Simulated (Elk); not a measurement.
## How biaxial strain moves the moments of Mn3Sb

How does biaxial strain change the magnetic state of Mn3Sb?

Main program and level: Elk 11.2.3 (patched build); PBEsol; all-electron APW+lo, Dirac cores, scalar-relativistic bands.

**1. The structure**

The structure is cubic, space group Pm-3m (No. 221). Conventional cell: a = 4.002 Å, b = 4.002 Å, c = 4.002 Å, α = 90.00°, β = 90.00°, γ = 90.00°. Nearest to Mn lie 4 Sb at 2.83 Å and 8 Mn at 2.83 Å. Nearest to Sb lie 12 Mn at 2.83 Å. Farther neighbours are not listed.

**2. Factor 0.96, start ferro +++**

The series opens at one end, with each start in turn.

Lengths normal to c scale by the factor; c is kept. Atoms keep their fractional places. The sphere radii are fixed at values that fit the tightest cell, so that all points share one basis rule.

Moments are seeded by fields in the spheres (the last three columns under atoms), set against the wanted direction and reduced each loop.

File elk.in:

```
! muffin-tin radii typed in the species files (bohr): Sb 2.6, Mn 2.4
tasks
  0

xctype
  22

rgkmax
  7.0

nempty
  14

swidth
  0.001

reducebf
  0.5

epsengy
  1e-05

maxscl
  100

lmaxi
  3

spinpol
  .true.

sppath
  './'

avec
  7.25963235160 0.00000000000 0.00000000000
  0.00000000000 7.25963235160 0.00000000000
  0.00000000000 0.00000000000 7.56211703291

atoms
  2
  'Mn.in'
  3
  0.0000000000 0.5000000000 0.5000000000   0.000000 0.000000 -0.105000
  0.5000000000 0.0000000000 0.5000000000   0.000000 0.000000 -0.105000
  0.5000000000 0.5000000000 0.0000000000   0.000000 0.000000 -0.105000
  'Sb.in'
  1
  0.0000000000 0.0000000000 0.0000000000   0.000000 0.000000 0.000000

ngridk
  6 6 6
```

Command:

```
> OMP_NUM_THREADS=4 elk
```

Numbers of over 12 decimals in the logs are rounded to 6 here.

Output:

```text
Warning(gndstate): core states of species 2 leak from the muffin-tin :   0.8125196688E-03

--- INFO.OUT ---
┌─────────────────────────┐
│ Elk code version 11.2.3 │
└─────────────────────────┘

All units are atomic (Hartree, Bohr, etc.)

┌─────────────────────────────────────────────────┐
│ Ground-state run starting from atomic densities │
└─────────────────────────────────────────────────┘

Lattice vectors :
   7.259632352       0.000000000       0.000000000
   0.000000000       7.259632352       0.000000000
   0.000000000       0.000000000       7.562117033

Species : 1 (Mn)
 parameters loaded from : Mn.in
 name : manganese
 nuclear charge    :   -25.00000000
 electronic charge :    25.00000000
 atomic mass :    100145.9370
 muffin-tin radius :    2.400000000
 number of radial points in muffin-tin :    993
 inner part over the whole radius :   0.9953723401E-02
 number on inner part of muffin-tin    :    700
 approximate nuclear radius :   0.7074591925E-04
 number of mesh points to nuclear radius :    330
 atomic positions (lattice), magnetic fields (Cartesian) :
  1 :   0.00000000  0.50000000  0.50000000    0.00000000  0.00000000 -0.10500000
  2 :   0.50000000  0.00000000  0.50000000    0.00000000  0.00000000 -0.10500000
  3 :   0.50000000  0.50000000  0.00000000    0.00000000  0.00000000 -0.10500000

Species : 2 (Sb)
 parameters loaded from : Sb.in
 name : antimony
 nuclear charge    :   -51.00000000
 electronic charge :    51.00000000
 atomic mass :    221954.9021
 muffin-tin radius :    2.600000000
 number of radial points in muffin-tin :   1193
 inner part over the whole radius :   0.9886087340E-02
 number on inner part of muffin-tin    :    850
 approximate nuclear radius :   0.8886795689E-04
 number of mesh points to nuclear radius :    429
 atomic positions (lattice), magnetic fields (Cartesian) :
  1 :   0.00000000  0.00000000  0.00000000    0.00000000  0.00000000  0.00000000

Total number of atoms per unit cell :    4
Total muffin-tin volume :    247.3396840
 ratio of muffin-tin to unit cell volume :   0.6206134060

Spin treatment :
 spin-polarised
 global magnetic field (Cartesian) :    0.000000000       0.000000000       0.000000000
 collinear magnetisation in z-direction

Number of Bravais lattice symmetries :   16
Number of crystal symmetries         :   16
Crystal has inversion symmetry
Real symmetric eigensolver will be used

k-point grid :      6     6     6
k-point offset :    0.000000000       0.000000000       0.000000000
k-point set is reduced with full crystal symmetry group
Total number of k-points :       40

Muffin-tin radius times maximum |G+k| :    7.000000000
 using average radius
Maximum |G+k| for APW functions       :    2.857142857
Maximum (1/2)|G+k|²                   :    4.081632653
Maximum |G| for potential and density :    12.00000000
Constant for pseudocharge density :    8
 order of it for each species :   15  15
 order of it for pair densities of each species (exact exchange by exxq0 0: 15) :    9  11
Radial integration step length :    1

G-vector grid sizes :     28    28    30
Number of G-vectors :    11597

Maximum angular momentum used for
 APW functions            :    8
 outer part of muffin-tin :    6
 inner part of muffin-tin :    3

Number of empty states         :     56
Total number of valence states :    174
Total number of core states    :     66

Third-order local-orbitals added for an l without core states : T
Total number of local-orbitals :     84

Exchange-correlation functional :     22     0     0
 PBEsol, Phys. Rev. Lett. 100, 136406 (2008)
 gradient requirement :    1
 generalised gradient approximation (GGA)

Smearing type :    3
 Fermi-Dirac
Smearing width :   0.1000000000E-02
Effective electronic temperature (K) :    315.7750248

Mixing type :    3
 Broyden mixing, J. Phys. A: Math. Gen. 17, L317 (1984)

Kohn-Sham potential initialised from atomic data

┌──────────────────────────────┐
│ Self-consistent loop started │
└──────────────────────────────┘

┌─────────────────┐
│ Loop number : 1 │
└─────────────────┘

Energies :
 Fermi                       :     0.199778
 sum of occupied eigenvalues :     -5944.8495837469
 electron kinetic            :      10349.817415149
 core electron kinetic       :      9847.7999176813
 Coulomb                     :     -19982.404474322
 Coulomb potential           :     -15866.743871547
 nuclear-nuclear             :     -1313.9420668553
 electron-nuclear            :     -21511.687457274
 Hartree                     :      2843.2250498079
 Madelung                    :     -12049.032538548
 xc potential                :     -427.57349499901
 xc effective B-field        :    -0.359747
 external B-field            :      0.000000
 exchange                    :     -314.43440555748
 correlation                 :     -7.043904
 electron entropic           :    -0.60912183030213E-03
 total energy                :     -9954.0659781689
 (external B-field energy excluded from total)

Density of states at Fermi energy :    193.7456548
 (states/Hartree/unit cell)

Estimated indirect band gap :   0.4142197175E-03
 from k-point 32 to k-point 26
Estimated direct band gap   :   0.1302422607E-02
 at k-point 32

Charges :
 core                        :    66.00000000
 valence                     :    60.00000000
 interstitial                :    5.017295230
 muffin-tins (core leakage)
  species : 1 (Mn)
   atom 1                    :    24.01721139     ( -0.2246773807E-06)
   atom 2                    :    24.01721139     ( -0.2246773807E-06)
   atom 3                    :    24.00901324     ( -0.2246778372E-06)
  species : 2 (Sb)
   atom 1                    :    48.93926874     (  0.8836097431E-03)
 total in muffin-tins        :    120.9827048
 total calculated charge     :    125.9984219
 total charge                :    126.0000000
 error                       :   0.1578098800E-02

Moments :
 interstitial                :   0.7616267271E-01
 muffin-tins
  species : 1 (Mn)
   atom 1                    :    2.498608556
   atom 2                    :    2.498608556
   atom 3                    :    2.493492503
  species : 2 (Sb)
   atom 1                    :  -0.1153050017
 total in muffin-tins        :    7.375404613
 total moment                :    7.451567286

[... earlier loops left out ...]

┌──────────────────┐
│ Loop number : 26 │
└──────────────────┘

Energies :
 Fermi                       :     0.330970
 sum of occupied eigenvalues :     -5933.9957024632
 electron kinetic            :      10353.092973001
 core electron kinetic       :      9848.4699910191
 Coulomb                     :     -19985.059944251
 Coulomb potential           :     -15865.244790854
 nuclear-nuclear             :     -1313.9420668553
 electron-nuclear            :     -21518.310277625
 Hartree                     :      2847.1924002292
 Madelung                    :     -12052.437548823
 xc potential                :     -421.57078364565
 xc effective B-field        :    -0.273101
 external B-field            :      0.000000
 exchange                    :     -314.42579592306
 correlation                 :     -7.050290
 electron entropic           :    -0.17405003697294E-03
 total energy                :     -9953.4432313651
 (external B-field energy excluded from total)

Density of states at Fermi energy :    51.66760350
 (states/Hartree/unit cell)

Estimated indirect band gap :   0.3008840668E-03
 from k-point 8 to k-point 23
Estimated direct band gap   :   0.1375574177E-02
 at k-point 40

Charges :
 core                        :    66.00000000
 valence                     :    60.00000000
 interstitial                :    5.036843890
 muffin-tins (core leakage)
  species : 1 (Mn)
   atom 1                    :    23.88845637     ( -0.2246774482E-06)
   atom 2                    :    23.88845637     ( -0.2246774482E-06)
   atom 3                    :    23.91300766     ( -0.2246773718E-06)
  species : 2 (Sb)
   atom 1                    :    49.27323570     (  0.8125196688E-03)
 total in muffin-tins        :    120.9631561
 total calculated charge     :    125.9984994
 total charge                :    126.0000000
 error                       :   0.1500632846E-02

Moments :
 interstitial                :   0.8244690874E-01
 muffin-tins
  species : 1 (Mn)
   atom 1                    :    2.131242890
   atom 2                    :    2.131242890
   atom 3                    :    2.028924579
  species : 2 (Sb)
   atom 1                    :  -0.1156317620
 total in muffin-tins        :    6.175778596
 total moment                :    6.258225505

┌──────────────────────────────┐
│ Self-consistent loop stopped │
└──────────────────────────────┘

Warning : core states of species 2 leak from the muffin-tin :   0.8125196688E-03

Wrote STATE.OUT
```

Wall time 4.9 min (4 threads of Arm Neoverse V1, shared host); peak memory 0.44 GiB.

Spin moment in the muffin-tin sphere by atom:

```
atom  spin moment in the muffin-tin sphere (μB)
 Mn1                                       2.13
 Mn2                                       2.13
 Mn3                                       2.03
 Sb4                                      -0.12
```

Read from the output:

```
density of states at the Fermi level : 1.899 states/eV/cell
moment between the spheres           : 0.08245 μB
magnetization                        : 6.258 μB
final state                          : ferromagnetic
```

After 26 cycles the largest moment stands at 2.13 μB.

**3. Factor 0.96, start ferri ++-**

elk.in, as its differences from that of step 2:

```diff
@@ -45,3 +45,3 @@
   0.5000000000 0.0000000000 0.5000000000   0.000000 0.000000 -0.105000
-  0.5000000000 0.5000000000 0.0000000000   0.000000 0.000000 -0.105000
+  0.5000000000 0.5000000000 0.0000000000   0.000000 0.000000 0.105000
   'Sb.in'
```

Command:

```
> OMP_NUM_THREADS=4 elk
```

Output:

```text
Warning(gndstate): core states of species 2 leak from the muffin-tin :   0.8166323081E-03

--- INFO.OUT ---
┌─────────────────────────┐
│ Elk code version 11.2.3 │
└─────────────────────────┘

All units are atomic (Hartree, Bohr, etc.)

┌─────────────────────────────────────────────────┐
│ Ground-state run starting from atomic densities │
└─────────────────────────────────────────────────┘

Lattice vectors :
   7.259632352       0.000000000       0.000000000
   0.000000000       7.259632352       0.000000000
[...]
error                       :   0.1569855429E-02

Moments :
 interstitial                :   0.2969623533E-01
 muffin-tins
  species : 1 (Mn)
   atom 1                    :    2.568957326
   atom 2                    :    2.568957326
   atom 3                    :   -3.067549873
  species : 2 (Sb)
   atom 1                    :  -0.2387601147E-01
 total in muffin-tins        :    2.046488768
 total moment                :    2.076185004

┌──────────────────────────────┐
│ Self-consistent loop stopped │
└──────────────────────────────┘

Warning : core states of species 2 leak from the muffin-tin :   0.8166323081E-03

Wrote STATE.OUT

[key lines of the parts left out:]
total energy                :     -9953.4492210398
```

Run time: 5.5 min. Hardware: 4 threads; peak memory 0.45 GiB.

Spin moment in the muffin-tin sphere by atom:

```
atom  spin moment in the muffin-tin sphere (μB)
 Mn1                                       2.57
 Mn2                                       2.57
 Mn3                                      -3.07
 Sb4                                      -0.02
```

Read from the output:

| Item | Value |
| --- | --- |
| density of states at the Fermi level | 3.259 states/eV/cell |
| moment between the spheres | 0.02970 μB |
| magnetization | 2.076 μB |
| final state | ferrimagnetic |

It lies 54.3 meV a seeded atom under the parallel start, and its largest moment is 3.07 μB against 2.13 μB.

**4. Factor 0.96, start no spin polarisation**

File elk.in:

```
! muffin-tin radii typed in the species files (bohr): Sb 2.6, Mn 2.4
tasks
  0

xctype
  22

rgkmax
  7.0

nempty
  14

swidth
  0.001

epsengy
  1e-05

maxscl
  100

lmaxi
  3

sppath
  './'

avec
  7.25963235160 0.00000000000 0.00000000000
  0.00000000000 7.25963235160 0.00000000000
  0.00000000000 0.00000000000 7.56211703291

atoms
  2
  'Mn.in'
  3
  0.0000000000 0.5000000000 0.5000000000   0.000000 0.000000 0.000000
  0.5000000000 0.0000000000 0.5000000000   0.000000 0.000000 0.000000
  0.5000000000 0.5000000000 0.0000000000   0.000000 0.000000 0.000000
  'Sb.in'
  1
  0.0000000000 0.0000000000 0.0000000000   0.000000 0.000000 0.000000

ngridk
  6 6 6
```

Command:

```
> OMP_NUM_THREADS=4 elk
```

Output:

```text
Warning(gndstate): core states of species 2 leak from the muffin-tin :   0.8101499576E-03

--- INFO.OUT ---
┌─────────────────────────┐
│ Elk code version 11.2.3 │
└─────────────────────────┘

All units are atomic (Hartree, Bohr, etc.)

┌─────────────────────────────────────────────────┐
│ Ground-state run starting from atomic densities │
└─────────────────────────────────────────────────┘

Lattice vectors :
   7.259632352       0.000000000       0.000000000
   0.000000000       7.259632352       0.000000000
[...]
atom 2                    :    23.89026273     ( -0.2246773345E-06)
   atom 3                    :    23.92049121     ( -0.2246773718E-06)
  species : 2 (Sb)
   atom 1                    :    49.25114622     (  0.8101499576E-03)
 total in muffin-tins        :    120.9521629
 total calculated charge     :    125.9984157
 total charge                :    126.0000000
 error                       :   0.1584347724E-02

┌──────────────────────────────┐
│ Self-consistent loop stopped │
└──────────────────────────────┘

Warning : core states of species 2 leak from the muffin-tin :   0.8101499576E-03

Wrote STATE.OUT

[key lines of the parts left out:]
total energy                :     -9953.3827250248
```

The job ended after 23 s (4 threads; peak memory 0.16 GiB; 84 s of CPU time).

This step gave:

```yaml
density_of_states_at_the_fermi_level: 17.05 states/eV/cell
final_state: non-magnetic (no spin polarisation)
```

It lies 549 meV a seeded atom over the parallel start.

**5. Factor 1.04, start ferro +++**

The other end of the series.

File elk.in:

```
! muffin-tin radii typed in the species files (bohr): Sb 2.6, Mn 2.4
tasks
  0

xctype
  22

rgkmax
  7.0

nempty
  14

swidth
  0.001

reducebf
  0.5

epsengy
  1e-05

maxscl
  100

lmaxi
  3

spinpol
  .true.

sppath
  './'

avec
  7.86460171423 0.00000000000 0.00000000000
  0.00000000000 7.86460171423 0.00000000000
  0.00000000000 0.00000000000 7.56211703291

atoms
  2
  'Mn.in'
  3
  0.0000000000 0.5000000000 0.5000000000   0.000000 0.000000 -0.105000
  0.5000000000 0.0000000000 0.5000000000   0.000000 0.000000 -0.105000
  0.5000000000 0.5000000000 0.0000000000   0.000000 0.000000 -0.105000
  'Sb.in'
  1
  0.0000000000 0.0000000000 0.0000000000   0.000000 0.000000 0.000000

ngridk
  6 6 6
```

Command:

```
> OMP_NUM_THREADS=4 elk
```

Output:

```text
Warning(gndstate): core states of species 2 leak from the muffin-tin :   0.7977184189E-03

--- INFO.OUT ---
┌─────────────────────────┐
│ Elk code version 11.2.3 │
└─────────────────────────┘

All units are atomic (Hartree, Bohr, etc.)

┌─────────────────────────────────────────────────┐
│ Ground-state run starting from atomic densities │
└─────────────────────────────────────────────────┘

Lattice vectors :
   7.864601714       0.000000000       0.000000000
   0.000000000       7.864601714       0.000000000
[...]
error                       :   0.1223087003E-02

Moments :
 interstitial                :   0.2508428259
 muffin-tins
  species : 1 (Mn)
   atom 1                    :    3.321909622
   atom 2                    :    3.321909622
   atom 3                    :    3.327806426
  species : 2 (Sb)
   atom 1                    :  -0.1456317955
 total in muffin-tins        :    9.825993874
 total moment                :    10.07683670

┌──────────────────────────────┐
│ Self-consistent loop stopped │
└──────────────────────────────┘

Warning : core states of species 2 leak from the muffin-tin :   0.7977184189E-03

Wrote STATE.OUT

[key lines of the parts left out:]
total energy                :     -9953.4028201559
```

It took 6.7 min on 4 threads; peak memory 0.46 GiB.

Read from the output:

- density of states at the Fermi level: 5.308 states/eV/cell
- moment between the spheres: 0.2508 μB
- magnetization: 10.08 μB
- final state: ferromagnetic
- largest moment: 3.328 μB

After 36 cycles the largest moment stands at 3.33 μB.

**6. All points**

Largest sphere moment against biaxial:

```
biaxial (factor)  ferro +++ (μB)  ferri ++- (μB)
          0.9600            2.13            3.07
          0.9800            2.19            3.23
          1.0000            2.85            3.38
          1.0200            3.07            3.55
          1.0400            3.33            3.68
```

Energy less that of the parallel start against biaxial; values in meV a seeded atom:

```
biaxial (factor)  ferri ++-  no spin polarisation
          0.9600      -54.3                   549
          0.9800      -92.9                   598
          1.0000       -125                   656
          1.0200       -137                   744
          1.0400       -138                   844
```

**7. Outcome**

* moment, parallel start: 2.13 to 3.33 μB
* states met from spin-polarised starts: ferrimagnetic and ferromagnetic

**Reading.** The moment of the parallel start goes from 2.13 μB at 0.96 to 3.33 μB at 1.04. The start ferri ++- goes from -54.3 to -138 meV a seeded atom against the parallel start. The spinless run goes from 549 to 844 meV a seeded atom against the parallel start.

[Logs and program files are shortened in this print: banners, set-up blocks, solver, clock and traceback lines can be left out without a mark of their own.]

[Logs are printed without paths, hosts, clocks, repeated set-up lines and the standing remarks that a program may print on its own settings, such as how far it seeks lower states.]

[Hosts, paths, dates, database ids (printed as entryN), source tags and the programs' standing remarks are cut or masked in the printed files.]

[Where a cell is said to come from a database of computed structures, the database is the Materials Project.]
